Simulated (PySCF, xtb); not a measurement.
diethyl selenide (C4H10Se), SMILES CC[Se]CC.

xtb with GFN2-xTB at its own geometry gives an orbital gap of 4.02 eV and a dipole moment of 2.60 D.

The structure is a stationary point at B3LYP-D3(BJ)/def2-SVP. One conformer was computed; it need not be the lowest.

**Question.** What does HF/def2-TZVP (PySCF) give? (An estimate is asked for; the answer gives what the named calculation found.)

**Answer.** gap 11.95 eV (levels -8.54 and 3.41 eV), dipole 1.82 D.
